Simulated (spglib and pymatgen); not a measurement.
Simulated powder pattern, Cu Kα1, λ = 1.54056 Å (kinematic, ideal powder, no thermal factors, no anomalous dispersion; the 14 strongest lines at most, above 1 %, up to 2θ = 90°):

| 2θ (°) | I/Imax (%) |
|---|---|
| 18.04 | 43 |
| 24.05 | 23 |
| 24.92 | 45 |
| 30.23 | 45 |
| 34.91 | 100 |
| 36.05 | 42 |
| 36.55 | 26 |
| 43.80 | 45 |
| 44.23 | 19 |
| 47.42 | 17 |
| 49.25 | 16 |
| 57.27 | 15 |
| 58.33 | 17 |
| 62.53 | 17 |

Question: Which structure gives this pattern?
A. La2ScSi2, P4/mbm (No. 127), a = b = 7.4770 Å, c = 4.5714 Å, α = β = γ = 90.00°
B. Tb2Hf3Si4, P4₁2₁2 (No. 92), a = b = 7.2683 Å, c = 13.3415 Å, α = β = γ = 90.00°
C. HfScSi2, Amm2 (No. 38), a = 3.6971 Å, b = 3.8312 Å, c = 9.8263 Å, α = β = γ = 90.00°
D. Hf3ScSi4, Pm (No. 6), a = 5.2609 Å, b = 3.7242 Å, c = 6.9894 Å, α = γ = 90.00°, β = 90.35°

Answer: C, HfScSi2, Amm2 (No. 38), a = 3.6971 Å, b = 3.8312 Å, c = 9.8263 Å, α = β = γ = 90.00°

Other candidates: Hf3ScSi4, DFT-relaxed, Materials Project mp-1224346; La2ScSi2, DFT-relaxed, Materials Project mp-1205647; Tb2Hf3Si4, DFT-relaxed, Materials Project mp-1208581.

Coordinates from mp-1224306 of the Materials Project (computed, not measured). By spglib and pymatgen, symprec 0.01 Å.
